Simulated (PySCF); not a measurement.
Gas-phase reaction: 2 Al2H6 + 3 NH2 ⇌ 3 AlH3.NH3 + Al

Energies from PySCF, thermal terms from the rigid-rotor harmonic-oscillator model, ideal gas at 1 bar. † marks an energy on the PBE0/def2-TZVP geometry and frequencies; other levels use their own. 6-31G* has spherical d functions here. Open shells (unrestricted): NH2 (multiplicity 2), Al (multiplicity 2, electronic degeneracy 6); the rest are closed-shell singlets. Spin-orbit splitting is ignored; it lowers the true energy and changes the entropy of Al. B3LYP is the form with VWN-RPA correlation. Adducts (AlH3.NH3) have no counterpoise correction, and HF, PBE, BLYP, B3LYP and PBE0 lack dispersion. Al2H6, AlH3.NH3: computed as isolated molecules; such fragments, hydroxides, amides, oligomers or adducts are transient or little studied in the gas. The harmonic model lacks anharmonicity and excited electronic states, which grow with temperature; levels with a mode under 35 cm⁻¹ are left out.

ΔH° and ΔS° at 298 K: B3LYP/6-31G* -556 kJ, -160 J/K; M06-2X/def2-TZVP† -557 kJ, -160 J/K; PBE0/def2-QZVP† -521 kJ, -160 J/K; PBE0/def2-TZVP -525 kJ, -160 J/K; r2SCAN/def2-TZVP† -482 kJ, -160 J/K.

Question: With the heat capacities included, give log10 K (1 bar) at 500, 600, 1400, 1600, 2500 K from B3LYP/6-31G*, M06-2X/def2-TZVP†, PBE0/def2-QZVP†, PBE0/def2-TZVP, r2SCAN/def2-TZVP†.

Answer: 
```json
[
 {"T (K)": "500", "B3LYP/6-31G*": "49.6", "M06-2X/def2-TZVP†": "49.8", "PBE0/def2-QZVP†": "46.0", "PBE0/def2-TZVP": "46.4", "r2SCAN/def2-TZVP†": "42.0"},
 {"T (K)": "600", "B3LYP/6-31G*": "39.9", "M06-2X/def2-TZVP†": "40.0", "PBE0/def2-QZVP†": "36.9", "PBE0/def2-TZVP": "37.2", "r2SCAN/def2-TZVP†": "33.5"},
 {"T (K)": "1400", "B3LYP/6-31G*": "12.2", "M06-2X/def2-TZVP†": "12.3", "PBE0/def2-QZVP†": "10.9", "PBE0/def2-TZVP": "11.1", "r2SCAN/def2-TZVP†": "9.5"},
 {"T (K)": "1600", "B3LYP/6-31G*": "9.6", "M06-2X/def2-TZVP†": "9.7", "PBE0/def2-QZVP†": "8.5", "PBE0/def2-TZVP": "8.6", "r2SCAN/def2-TZVP†": "7.2"},
 {"T (K)": "2500", "B3LYP/6-31G*": "3.2", "M06-2X/def2-TZVP†": "3.3", "PBE0/def2-QZVP†": "2.5", "PBE0/def2-TZVP": "2.6", "r2SCAN/def2-TZVP†": "1.7"}
]
```
